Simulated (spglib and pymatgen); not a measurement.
An unreduced description of a crystal follows.

```xyz
5
Lattice="0.0000 3.9874 -9.9160 1.9937 1.9937 -4.9580 5.9811 -1.9937 -4.9580" Properties=species:S:1:pos:R:3 pbc="T T T"
Cu     0.8213     2.0331    -5.0562
Cu     4.8087     2.0331   -10.0142
Gd     2.8150     2.0331    -7.5352
Si     4.8087     0.0394    -6.3553
Si     6.8024     2.0331   -13.6732
```

Task: Determine the space group and list the independent atoms.

Result: Tetragonal, point group 4/mmm, Pearson symbol tI10; the primitive cell holds 5 atoms. Sites, in one of the equivalent choices of origin:

Space group I4/mmm (No. 139); a = 3.9874 Å, b = 3.9874 Å, c = 9.9160 Å, α = 90.00°, β = 90.00°, γ = 90.00°

```tsv
atom	site	symmetry	x	y	z
Gd	2a	4/mmm	0.0000	0.0000	0.0000
Si	4e	4mm	0.0000	0.0000	0.3810
Cu	4d	-4m2	0.0000	0.5000	0.2500
```

Coordinates from mp-20677 of the Materials Project (computed, not measured). Analysis: spglib and pymatgen, 0.01 Å.
